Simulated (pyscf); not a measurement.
PySCF, gas phase, ωB97X-D3(BJ)/def2-SVP geometries.

### Question
How much does it cost (ΔH, 298 K, ωB97M-D3(BJ)/def2-TZVP) to split `[NH2][Ti]([F])([Cl])[Cl]` at its F–Ti bond into [H₂N–Ti(Cl)–Cl]• + F•?

### Answer
F–Ti to [H₂N–Ti(Cl)–Cl]• + F•: 123.3 kcal/mol. The 7 functionals that were run give +117.5 (M06-2X) to +140.0 kcal/mol (PBE). The radicals are drawn with the spin at the cut bond; how far it spreads was not checked. Other isomers of [H₂N–Ti(Cl)–Cl]• were not searched in full and may lie lower. Left out: the spin-orbit lowering of F. Open-shell species with a d-block atom are single-reference here; other states, and whether the spin sits on metal or ligand, were not checked.
